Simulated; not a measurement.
**A self-consistent single point of KLuS₂ (P1, 4 atoms in the cell) with the unnamed code**

Computed with PBEsol, default PAW files made with PBE (plane waves; the unnamed code).

This input was run:

Input for the unnamed code:
```yaml
# KLuS2
crystal:
  lattice:
    - [1.971645, 1.138330, 7.297377]
    - [-1.971645, 1.138330, 7.297377]
    - [0.000000, -2.276660, 7.297377]
  atoms:
    - { symbol: K, position: [0.012131, 0.005563, -0.016253] }
    - { symbol: Lu, position: [0.494196, 0.477453, 0.523927] }
    - { symbol: S, position: [0.757466, 0.768995, 0.778507] }
    - { symbol: S, position: [0.236207, 0.247989, 0.213820] }
kpoints:
  mp_grid: { grid: [5, 5, 5], shift: [0.5, 0.5, 0.5] }
hamiltonian:
  xc: pbesol
  pseudopotentials: { kind: paw }
scf:
  occupations: { method: fermi_dirac, width: 0.05 }
output:
  forces: true
  eigenvalues: true
  stress: true
```

Output (repeated stretches shortened):

```
WARN basis.ecutwfc = 420 eV, the default
WARN dft: RAYON_NUM_THREADS=1 ignored (pool sized by the plan → 1); use --threads N
basis.fft_grid_basis auto: the FFT boxes are laid along the combinations [[1, 0, -1], [0, 1, -1], [0, 0, 1]] of the cell's own vectors, 3.943, 3.943 and 7.644 …
Pseudopotentials: kind: paw
Pseudopotential: K, paw, valence charge 9
Pseudopotential: Lu, paw, valence charge 25
Pseudopotential: S, paw, valence charge 6
Crystal: 4 atoms, lattice volume = 98.269 Å³
Basis set: ecut = 420 eV, 1975 PW (Γ), FFT grids on a1−a3, a2−a3, a3, exchange–correlation on 54×54×108 points (8 copies of the dense FFT grid, shifted against one another)
Bands: 28, of which v1, the nominal top of the filled ones, is band 23 counted from 1 (22 counted from 0)
Symmetry: 1 space group operations
Space group: P1 (ITA 1), of the structure as read, at distance tolerance 4.6e-5 Å
k-points: 63 of 125 (time reversal used)
PAW frozen core: K, regenerated for the run's functional, and the local potential with it
PAW frozen core: Lu, regenerated for the run's functional, and the local potential with it
PAW frozen core: S, regenerated for the run's functional, and the local potential with it
Initial density: superposition of atomic densities (neutral atoms: chi_scale 0, normalization atom), corrected by the library's trained network
Initial wavefunctions: pseudopotential atomic-orbital guess
Eigensolver: davidson
Functional: x = pbesol(κ = 0.804, μ = 0.12345679012345678), c = pbesol(β = 0.046)
SCF iter   1: F=—  HF=-17904.785457 eV  |F-HF|=—  |Δ(HF+E_count)|=         —  Δρ=4.51e-3  dr2=3.47e-2  ethr=1.77e-3  ⟨swp⟩=8.4  Hψ=9694  notcnv=0
all-band conjugate gradients solve this SCF's bands
preconditioner: auto → Resta (q_TF=auto, 2.404 Å⁻¹)
SCF iter   2: F=—  HF=-17904.775336 eV  |F-HF|=—  |Δ(HF+E_count)|=   1.01e-2  Δρ=1.92e-3  dr2=5.75e-3  ethr=7.54e-5  ⟨swp⟩=3.0  Hψ=4172  notcnv=0  defer=40
SCF iter   3: F=—  HF=-17904.774299 eV  |F-HF|=—  |Δ(HF+E_count)|=   1.04e-3  Δρ=5.85e-4  dr2=3.02e-4  ethr=1.25e-5  ⟨swp⟩=2.0  Hψ=2716  notcnv=0  defer=40
SCF iter   4: F=—  HF=-17904.774363 eV  |F-HF|=—  |Δ(HF+E_count)|=   6.43e-5  Δρ=3.51e-4  dr2=1.07e-4  ethr=6.58e-7  ⟨swp⟩=3.0  Hψ=3746  notcnv=0  defer=40
SCF iter   5: F=—  HF=-17904.774310 eV  |F-HF|=—  |Δ(HF+E_count)|=   5.27e-5  Δρ=1.12e-4  dr2=1.93e-5  ethr=2.34e-7  ⟨swp⟩=3.0  Hψ=3852  notcnv=0  defer=40
SCF iter   6: F=—  HF=-17904.774308 eV  |F-HF|=—  |Δ(HF+E_count)|=   2.82e-6  Δρ=4.76e-5  dr2=2.60e-6  ethr=4.20e-8  ⟨swp⟩=2.1  Hψ=2968  notcnv=0  defer=40
SCF iter   7: F=—  HF=-17904.774311 eV  |F-HF|=—  |Δ(HF+E_count)|=   3.35e-6  Δρ=1.33e-5  dr2=2.93e-7  ethr=5.65e-9  ⟨swp⟩=2.0  Hψ=2986  notcnv=0  defer=40
SCF iter   8: F=-17904.774311 eV  HF=-17904.774311 eV  |F-HF|=6.05e-9  |Δ(HF+E_count)|=   3.31e-7  Δρ=3.23e-6  dr2=1.86e-8  ethr=2.17e-10  ⟨swp⟩=12.7  Hψ=13015  notcnv=0
SCF 1 converged in 8 iterations: F = -17904.774311 eV  dr2 = 1.86e-8
SCF converged after 8 iterations
Free energy (F): -17904.774311 eV
Harris-Foulkes:  -17904.774311 eV  (|F-HF|=6.05e-9)
Internal energy: -17904.774311 eV  (E = F + TS)
E sigma→0 (E₀):  -17904.774311 eV
Fermi energy:    8.154257 eV
--- Per-component energies (eV) ---
  E_band       = -191.033438
  E_kinetic    = 888.524716
  E_local      = -9610.542809  (includes V_loc(G=0)·N_el)
  E_nonlocal   = 652.137059
  E_hartree    = 4083.414925
  E_xc         = -544.533359
  E_vxc        = -598.981591  (∫ρ·V_xc dr)
  E_paw        = -9185.175868  (= ΣΔE_a)
  E_vpaw       = 310.996575  (= ΣTr[D̂ρ^β])
  E_aug_tail   = 0.000033  (compensation charges beyond the density's cutoff)
  E_ewald      = -4190.022960
  E_core_change = 1.423951  (= ΣΔE_core)
  E_smearing   = -0.000000  (= −TS)
  E_closure    = -0.000000  (closes the sum)
  Σ components = -17904.774311   (vs F -17904.774311, Δ=0.00e0)
--- Forces (eV/Å), atoms counted from 1 ---
  atom   1  K     -0.04456086    -0.05757874    -0.10625662
  atom   2  Lu    -0.23089552     0.50772334     0.40027839
  atom   3  S      0.20186782     0.03657595    -0.31459067
  atom   4  S      0.07358670    -0.48671483     0.02057159
  max |Σ_I F_I| component: 5.71e-6 eV/Å
--- Stress (GPa, compression-positive) ---
       -0.878495      -0.187108      -0.263885
       -0.187108      -0.527387      -0.896484
       -0.263885      -0.896484      -0.487686
  P = ⅓ Tr σ = -0.6312 GPa (-6.312 kbar)
  The stress holds the Pulay correction. Without it, at fixed plane waves, as pw.x and ABINIT print it: P = -0.6506 GPa
--- Band table (eV; the first three rows and the last of 63) ---
  k-point 0: bands = ["-47.8805", "-21.9981", "-18.6434", "-18.5352", "-18.5253", "-5.7873", "-5.4848", "-5.4834", "-4.8074", "-3.5616", "3.3154", "3.3179", "3.3278", "3.3654", "3.3827", "3.3845", "3.4171", "3.6236", "5.1777", "5.2097", "6.5912", [...]
  k-point 1: bands = ["-47.8794", "-21.9881", "-18.6333", "-18.5751", "-18.5451", "-5.7218", "-5.6381", "-5.5080", "-4.4631", "-3.6622", "3.3038", "3.3298", "3.3424", "3.3566", "3.3702", "3.3827", "3.3966", "4.0316", "4.7231", "5.3319", "5.5827", [...]
  k-point 2: bands = ["-47.8775", "-21.9719", "-18.6545", "-18.6151", "-18.5622", "-5.8527", "-5.5714", "-5.5474", "-4.0357", "-3.7053", "3.3049", "3.3276", "3.3389", "3.3726", "3.3770", "3.3877", "3.3914", "3.6780", "4.5201", "5.2140", "5.4477", [...]
  k-point 62: bands = ["-47.8805", "-21.9982", "-18.6432", "-18.5352", "-18.5253", "-5.8967", "-5.4848", "-5.4834", "-4.4392", "-3.8550", "3.3055", "3.3166", "3.3183", "3.3651", "3.3832", "3.3846", "3.4171", "4.0483", "5.1916", "5.2469", "5.8475", [...]
```

The run converged in 8 iterations.

The starting cell comes from a database of computed structures (which also holds hypothetical and non-ambient phases and stackings), without a prior relaxation at this level. Its atoms were displaced at random from the sites of space group no. 166. Spin-orbit coupling is off. The unnamed code's pressure includes its estimate of the finite-basis (Pulay) stress. Another mesh or the band path of this cell gives a smaller gap, so this value is not converged in the mesh.
